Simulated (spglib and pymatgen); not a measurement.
This cell was written in a non-standard basis with a shifted origin.

```xyz
12
Lattice="-2.8632 -8.7289 6.9145 -13.8654 -8.7010 3.5749 10.6026 11.3203 -9.8548" Properties=species:S:1:pos:R:3 pbc="T T T"
Ca     0.0833    -3.2637     1.3966
Ca   -15.6891   -15.4949     9.0238
In   -13.0080   -13.8124     8.3325
In   -10.5023   -10.8427     5.5543
In    -7.8029    -9.3793     5.2102
In    -2.5979    -4.9463     2.0879
In     2.0541    -1.0909    -0.5400
In     4.4311     0.6313    -1.5047
In    -7.0573    -6.3474     1.1056
In    -5.1035    -7.9159     4.8660
Pd    -4.8232    -6.3428     2.6617
Pd   -10.7826   -12.4158     7.7587
```

Determine the space group and list the independent atoms.

Orthorhombic, point group mmm, Pearson symbol oS24; the primitive cell holds 12 atoms. Sites, in one of the equivalent choices of origin:

Space group Cmcm (No. 63); a = 4.5052 Å, b = 16.7552 Å, c = 7.5461 Å, α = 90.00°, β = 90.00°, γ = 90.00°

```tsv
atom	site	symmetry	x	y	z
Ca	4c	m2m	0.0000	0.1276	0.2500
In	8f	m..	0.0000	0.3169	0.0494
In	4c	m2m	0.0000	0.0658	0.7500
In	4b	2/m..	0.0000	0.5000	0.0000
Pd	4c	m2m	0.0000	0.2263	0.7500
```

Coordinates from mp-20108 of the Materials Project (computed, not measured). Worked out with spglib and pymatgen to 0.01 Å.
